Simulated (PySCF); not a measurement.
Gas-phase reaction: 2 SiCl3NH2 + H2 → 2 HSiNH2 + 6 Cl

Method: PySCF energies plus ideal-gas RRHO corrections (1 bar). † marks an energy on the PBE0/def2-TZVP geometry and frequencies; other levels use their own. MP2 freezes the core. 6-31G* has spherical d functions here. Open shells (unrestricted): Cl (multiplicity 2, electronic degeneracy 6); the rest are closed-shell singlets. Spin-orbit splitting is ignored; it lowers the true energy and changes the entropy of Cl. B3LYP is the form with VWN-RPA correlation. SiCl3NH2, HSiNH2: computed as isolated molecules; such fragments, hydroxides, amides, oligomers or adducts are transient or little studied in the gas. MP2 isn't extrapolated to the basis-set limit; its ΔH°(298 K) is 2025.7 kJ in def2-SVP and 2226.5 kJ in def2-TZVPP. The harmonic model lacks anharmonicity and excited electronic states, which grow with temperature; levels with a mode under 35 cm⁻¹ are left out. Internal rotation in SiCl3NH2, HSiNH2 is treated as a harmonic vibration of one conformer, which makes the entropy rough.

ΔH° and ΔS° at 298 K: B3LYP/6-31G* 1933 kJ, 652 J/K; HF/def2-TZVP† 1653 kJ, 650 J/K; MP2/def2-SVP† 2026 kJ, 650 J/K; PBE/def2-SVP 2105 kJ, 646 J/K.

Q: With the heat capacities included, give log10 K (1 bar) at 600, 800, 1400, 1600, 2000 K from B3LYP/6-31G*, HF/def2-TZVP†, MP2/def2-SVP†, PBE/def2-SVP.

A: 
```json
[
 {"T (K)": "600", "B3LYP/6-31G*": "-134.4", "HF/def2-TZVP†": "-110.1", "MP2/def2-SVP†": "-142.6", "PBE/def2-SVP": "-149.7"},
 {"T (K)": "800", "B3LYP/6-31G*": "-92.5", "HF/def2-TZVP†": "-74.3", "MP2/def2-SVP†": "-98.6", "PBE/def2-SVP": "-104.0"},
 {"T (K)": "1400", "B3LYP/6-31G*": "-38.8", "HF/def2-TZVP†": "-28.4", "MP2/def2-SVP†": "-42.3", "PBE/def2-SVP": "-45.5"},
 {"T (K)": "1600", "B3LYP/6-31G*": "-29.8", "HF/def2-TZVP†": "-20.8", "MP2/def2-SVP†": "-32.9", "PBE/def2-SVP": "-35.7"},
 {"T (K)": "2000", "B3LYP/6-31G*": "-17.3", "HF/def2-TZVP†": "-10.1", "MP2/def2-SVP†": "-19.8", "PBE/def2-SVP": "-22.1"}
]
```
